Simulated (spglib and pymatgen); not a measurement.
Simulated powder pattern, Cu Kα1, λ = 1.54056 Å (kinematic, ideal powder, no thermal factors, no anomalous dispersion; the 14 strongest lines at most, above 1 %, up to 2θ = 90°):

```csv
2θ (°),I/Imax (%)
30.25,68
30.71,59
30.87,61
33.33,40
33.76,100
41.36,15
48.27,26
49.90,14
50.82,14
51.99,32
52.49,43
52.79,22
55.33,17
56.86,19
```

Problem. Which structure gives this pattern?
A) TiS2, C2/m (No. 12), a = 5.9357 Å, b = 3.4270 Å, c = 11.2459 Å, α = γ = 90.00°, β = 95.54°
B) MgS, Fm-3m (No. 225), a = b = c = 5.2088 Å, α = β = γ = 90.00°
C) ZnS, F-43m (No. 216), a = b = c = 5.3874 Å, α = β = γ = 90.00°
D) PdS, P4₂/m (No. 84), a = b = 6.4722 Å, c = 6.6355 Å, α = β = γ = 90.00°

Solution. D, PdS, P4₂/m (No. 84), a = b = 6.4722 Å, c = 6.6355 Å, α = β = γ = 90.00°

Other candidates: MgS, DFT-relaxed, Materials Project mp-1315; TiS2, DFT-relaxed, Materials Project mp-1062030; ZnS, DFT-relaxed, Materials Project mp-10695.

The structure is the DFT-relaxed one (GGA, GGA+U or r2SCAN) of Materials Project entry mp-20250. Worked out with spglib and pymatgen to 0.01 Å.
